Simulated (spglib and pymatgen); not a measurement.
**Ba3TaFe3(SiO7)2: a form to analyse**

```
CELL_PARAMETERS angstrom
      8.66029     0.00000     0.00000
     -4.33014     7.50003     0.00000
      0.00000     0.00000     5.31485
ATOMIC_POSITIONS crystal
  Ba 0.43341 0.00000 0.00000
  Ba 0.00000 0.43341 0.00000
  Ba 0.56659 0.56659 0.00000
  Ta 0.00000 0.00000 0.00000
  Fe 0.74912 0.00000 0.50000
  Fe 0.00000 0.74912 0.50000
  Fe 0.25088 0.25088 0.50000
  Si 0.66667 0.33333 0.47800
  Si 0.33333 0.66667 0.52200
  O  0.66667 0.33333 0.78242
  O  0.33333 0.66667 0.21758
  O  0.17754 0.70270 0.64564
  O  0.29730 0.47484 0.64564
  O  0.52516 0.82246 0.64564
  O  0.70270 0.17754 0.35436
  O  0.47484 0.29730 0.35436
  O  0.82246 0.52516 0.35436
  O  0.11508 0.89996 0.22336
  O  0.10004 0.21512 0.22336
  O  0.78488 0.88492 0.22336
  O  0.89996 0.11508 0.77664
  O  0.21512 0.10004 0.77664
  O  0.88492 0.78488 0.77664
```

**Question.** Give the reciprocal lattice vectors (with 2π) and the volume of the Brillouin zone.

**Answer.** rows in 1/Å:
```
0.7255  0.4189  0.0000
0.0000  0.8378  0.0000
0.0000  0.0000  1.1822
```

Zone volume 0.7185 Å⁻³.

**Question.** How many irreducible k-points remain of a Γ-centred 6×6×8 mesh, with time reversal?

**Answer.** 44 of 288.

Structure: Materials Project mp-1190340, relaxed with DFT. Worked out with spglib and pymatgen to 0.01 Å.
